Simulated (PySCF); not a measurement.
Gas-phase reaction: Ge3H8 + 2 GeCl2 = 4 GeHCl + GeH4

Energies from PySCF, thermal terms from the rigid-rotor harmonic-oscillator model, ideal gas at 1 bar. † marks an energy on the PBE0/def2-TZVP geometry and frequencies; other levels use their own. MP2 freezes the core. 6-31G* has spherical d functions here. All species are closed-shell singlets. Ge: all electrons, no relativistic terms. GeHCl: computed as isolated molecules; such fragments, hydroxides, amides, oligomers or adducts are transient or little studied in the gas. MP2 isn't extrapolated to the basis-set limit.

| level | ΔH°(298 K), kJ |
|---|---|
| BLYP/def2-TZVP† | 332 |
| HF/6-31G* | … |
| MP2/def2-SVP† | 435 |
| PBE/def2-SVP | 412 |
| PBE/def2-TZVP† | … |
| ωB97M-V/def2-TZVP† | … |

Task: Complete the blanks.

Result: 
- HF/6-31G*, ΔH°(298 K), kJ: 337
- PBE/def2-TZVP†, ΔH°(298 K), kJ: 404
- ωB97M-V/def2-TZVP†, ΔH°(298 K), kJ: 395
